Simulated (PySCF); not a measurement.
Gas-phase reaction: 2 SiO(OH)2 ⇌ Si(OH)4 + SiO2

Energies from PySCF (xtb for GFN2), thermal terms from the rigid-rotor harmonic-oscillator model, ideal gas at 1 bar. † marks an energy on the PBE0/def2-TZVP geometry and frequencies; other levels use their own. 6-31G* has spherical d functions here. All species are closed-shell singlets. SiO(OH)2: computed as isolated molecules; such fragments, hydroxides, amides, oligomers or adducts are transient or little studied in the gas.

| level | ΔH°(298 K), kJ |
|---|---|
| GFN2-xTB | ___ |
| HF/6-31G* | ___ |
| HF/def2-TZVP† | 18 |
| M06-2X/def2-TZVP† | ___ |
| PBE/def2-SVP | -11 |
| LDA/def2-TZVP† | 5 |
| ωB97M-V/def2-TZVP† | 5 |

Some entries are withheld; supply them.


- GFN2-xTB, ΔH°(298 K), kJ: -23
- HF/6-31G*, ΔH°(298 K), kJ: 9
- M06-2X/def2-TZVP†, ΔH°(298 K), kJ: 6
